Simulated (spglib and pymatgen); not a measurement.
**CsNa3Li12(GeO4)4: a form to analyse**

```cif
data_Cs2Ge8Li24Na6O32
_chemical_formula_sum 'Cs2 Na6 Li24 Ge8 O32'
_space_group_name_H-M_alt 'I4/m'
_space_group_IT_number 87
_space_group_name_Hall '-I 4'
_cell_length_a 11.33148
_cell_length_b 11.33148
_cell_length_c 6.56140
_cell_angle_alpha 90.000
_cell_angle_beta 90.000
_cell_angle_gamma 90.000
loop_
_atom_site_label
_atom_site_type_symbol
_atom_site_symmetry_multiplicity
_atom_site_Wyckoff_symbol
_atom_site_fract_x
_atom_site_fract_y
_atom_site_fract_z
_atom_site_occupancy
Cs1 Cs 2 a 0.00000 0.00000 0.00000 1
Na1 Na 4 d 0.00000 0.50000 0.25000 1
Na2 Na 2 b 0.00000 0.00000 0.50000 1
Li1 Li 8 h 0.28450 0.07750 0.00000 1
Li2 Li 16 i 0.10200 0.23340 0.25550 1
Ge1 Ge 8 h 0.21890 0.41960 0.00000 1
O1 O 8 h 0.43230 0.16150 0.00000 1
O2 O 8 h 0.09820 0.32010 0.00000 1
O3 O 16 i 0.19370 0.08780 0.27480 1
```

Treat the ions as point charges Cs +1, Na +1, Li +1, Ge +4, O -2: what are the Madelung potentials and the lattice sum per formula unit?

Ewald energy -843.91 eV per CsNa3Li12(GeO4)4 (-81425 kJ/mol). Potentials: Cs (2a) -11.77 V, Na (4d) -8.63 V, Na (2b) -9.36 V, Li (8h) -15.98 V, Li (16i) -14.27 V, Ge (8h) -42.08 V, O (8h at 0.432, 0.161, 0.000) 25.85 V, O (8h at 0.098, 0.320, 0.000) 25.24 V, O (16i) 24.34 V (zero of potential: the cell average). This is the point-charge term alone, without repulsion, polarisation or covalency.

Structure: Materials Project mp-17125, relaxed with DFT. By spglib and pymatgen, symprec 0.01 Å.
